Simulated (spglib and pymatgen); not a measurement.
Space group Fm-3m (No. 225); a = b = c = 11.607 Å, α = β = γ = 90.00°

| atom | site | symmetry | x | y | z |
|---|---|---|---|---|---|
| Rb | 8c | -43m | 0.2500 | 0.2500 | 0.2500 |
| Na | 4b | m-3m | 0.5000 | 0.5000 | 0.5000 |
| Ce | 4a | m-3m | 0.0000 | 0.0000 | 0.0000 |
| Br | 24e | 4m.m | 0.0000 | 0.0000 | 0.2492 |

Problem. Which reflections appear in the electron diffraction pattern down [110]?

Solution. one of each Friedel pair, out to 0.42 1/Å (kinematic intensities, thin crystal, no double diffraction; above 0.5 % of the strongest):

```tsv
hkl	g (1/Å)	d (Å)	I (%)
1 -1 1	0.149	6.701	4.4
1 -1 -1	0.149	6.701	4.4
002	0.172	5.804	6.7
2 -2 0	0.244	4.104	8.8
1 -1 3	0.286	3.500	2.1
1 -1 -3	0.286	3.500	2.1
2 -2 2	0.298	3.351	42
2 -2 -2	0.298	3.351	42
004	0.345	2.902	100
3 -3 1	0.376	2.663	1.3
3 -3 -1	0.376	2.663	1.3
2 -2 4	0.422	2.369	3.2
2 -2 -4	0.422	2.369	3.2
```

The structure is the DFT-relaxed one (GGA, GGA+U or r2SCAN) of Materials Project entry mp-1110742. Analysis: spglib and pymatgen, 0.01 Å.
